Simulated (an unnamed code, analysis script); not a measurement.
Entries from a set of simulations; values are calculated unless marked as measured.

### CrBr2: E(q) by the generalised Bloch theorem

The structure is monoclinic, space group C2/m (No. 12). Conventional cell: a = 7.489 Å, b = 3.662 Å, c = 6.507 Å, α = 90.00°, β = 96.41°, γ = 90.00°. Nearest to Cr lie 6 Br at 2.55 to 3.20 Å. Nearest to Br lie 3 Cr at 2.55 to 3.20 Å. Farther neighbours and most contacts between anions are not listed.

- method: PBEsol with U = 3.5 eV on Cr d (ortho-atomic projectors), PAW set soft_1 (files made for PBE); spin spirals by the generalised Bloch theorem, no spin–orbit coupling (and 2 further levels or steps)
- program: the unnamed code and analysis script 1
- settings of one run: cutoff 420 eV, 8×8×4 k-mesh, Fermi-Dirac occupations, smearing width 0.05 eV, cone angle 90 °, wavevectors 7, starting moments 3.59 0 0 μB
- cost: 8 runs, 25 min in all on 1 thread of Arm Neoverse V2, shared host (the runs of this entry)
- notes: The program’s warnings: symmetry auto disabled. No spin model is given, since the independent points are too few for the number of shells that the script fitted.
- lowest point of the path: q = (-0.5, -0.5, 0), -4.00 meV a magnetic atom from q = 0
- highest point: 0.103 meV a magnetic atom

The state at q = (-0.5, -0.5, 0) lies 4.00 meV a magnetic atom below the ferromagnetic start, so that start is not the lowest state; a flat spiral with q made of halves, on one magnetic atom a cell, is a collinear order of a doubled cell. The moments change by at most 1 % from their size at q = 0, so they are well localised.

[Hosts, paths, dates, database ids (printed as entryN), source tags and the programs' standing remarks are cut or masked in the printed files.]
